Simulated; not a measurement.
Mean-square displacements in composition Na14Mg11Cl36, cell Na14Mg11Cl36, brought to this temperature after a much hotter stage, held near 2 GPa [in the run: mean temperature 923 K (target 900 K); density 2.03 g/cm³, volume -14 % from the start cell's; Γ point only, which a denser mesh shifts by 0.0 GPa in pressure and 0.00 eV/Å in forces], at 923 K. These are PBE (plane waves, PAW) values and carry that method's errors.

```csv
t (ps),MSD Cl (Å²),MSD Mg (Å²),MSD Na (Å²)
0.024,0.035,0.047,0.054
0.034,0.067,0.086,0.105
0.052,0.139,0.161,0.222
0.076,0.244,0.232,0.401
0.112,0.381,0.314,0.650
0.166,0.528,0.424,0.940
0.244,0.684,0.522,1.24
0.358,0.869,0.640,1.52
0.526,1.10,0.796,1.85
0.772,1.43,1.03,2.20
1.136,1.94,1.29,2.64
1.668,2.65,1.68,3.32
2.450,3.60,2.04,3.94
3.600,4.66,2.31,4.66
```

Q: Which species diffuse, and with what coefficients (D = slope/6 at long times)?

A: No clear case within 6.0 ps: the atoms that ended over 2 Å from where they began are 58 % of Cl, 36 % of Mg, 57 % of Na. D(Cl) is roughly 1.8 × 10⁻⁵ cm²/s (± 26 % between four groups of atoms; the run of 6.0 ps is short for it).  No coefficient can be fitted for Mg. No coefficient can be fitted for Na. (1 Å²/ps = 10⁻⁴ cm²/s; fit over 20 to 60 % of the run; no finite-size correction, which would raise a liquid's D by some tens of per cent).
